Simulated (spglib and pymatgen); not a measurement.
## GdMoO₄F in P2₁/c

Space group P2₁/c (No. 14); a = 5.323 Å, b = 12.569 Å, c = 6.821 Å, α = 90.00°, β = 112.96°, γ = 90.00°

```
atom  site  symmetry       x       y       z
----  ----  --------  ------  ------  ------
Gd      4e         1  0.3615  0.0524  0.2006
Mo      4e         1  0.0779  0.3569  0.1303
O       4e         1  0.2359  0.6532  0.0894
O       4e         1  0.3058  0.4342  0.0394
O       4e         1  0.1926  0.2246  0.2059
O       4e         1  0.0059  0.4306  0.3357
F       4e         1  0.4509  0.9019  0.0351
```

Expand the sites to the full conventional cell.

28 atoms, in fractional coordinates:

```csv
atom,x,y,z
Gd,0.3615,0.0524,0.2006
Gd,0.3615,0.4476,0.7006
Gd,0.6385,0.5524,0.2994
Gd,0.6385,0.9476,0.7994
Mo,0.0779,0.1431,0.6303
Mo,0.0779,0.3569,0.1303
Mo,0.9221,0.6431,0.8697
Mo,0.9221,0.8569,0.3697
O,0.2359,0.6532,0.0894
O,0.2359,0.8468,0.5894
O,0.7641,0.1532,0.4106
O,0.7641,0.3468,0.9106
O,0.3058,0.0658,0.5394
O,0.3058,0.4342,0.0394
O,0.6942,0.5658,0.9606
O,0.6942,0.9342,0.4606
O,0.1926,0.2246,0.2059
O,0.1926,0.2754,0.7059
O,0.8074,0.7246,0.2941
O,0.8074,0.7754,0.7941
O,0.0059,0.0694,0.8357
O,0.0059,0.4306,0.3357
O,0.9941,0.5694,0.6643
O,0.9941,0.9306,0.1643
F,0.4509,0.5981,0.5351
F,0.4509,0.9019,0.0351
F,0.5491,0.0981,0.9649
F,0.5491,0.4019,0.4649
```

Structure: Materials Project mp-555179, relaxed with DFT. Worked out with spglib and pymatgen to 0.01 Å.
